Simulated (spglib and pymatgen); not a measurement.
Hf(CoSi)2: a form to analyse

```yaml
crystal:
  lattice:
    - [-1.84869, 1.84869, 4.77029]
    - [1.84869, -1.84869, 4.77029]
    - [1.84869, 1.84869, -4.77029]
  atoms:
    - { symbol: Hf, position: [0.00000, 0.00000, 0.00000] }
    - { symbol: Co, position: [0.75000, 0.25000, 0.50000] }
    - { symbol: Co, position: [0.25000, 0.75000, 0.50000] }
    - { symbol: Si, position: [0.37839, 0.37839, 0.00000] }
    - { symbol: Si, position: [0.62161, 0.62161, 0.00000] }
```

**Question.** Compute the reciprocal basis b1, b2, b3 (a_i·b_j = 2π δ_ij).

**Answer.** rows in 1/Å:
```
0.0000  1.6994  0.6586
1.6994  0.0000  0.6586
1.6994  1.6994  0.0000
```

Zone volume 3.804 Å⁻³.

**Question.** Reduce the Γ-centred 14×14×14 Monkhorst–Pack mesh by symmetry and time reversal: how many points are left?

**Answer.** 244 of 2744.

Coordinates from mp-571367 of the Materials Project (computed, not measured). By spglib and pymatgen, symprec 0.01 Å.
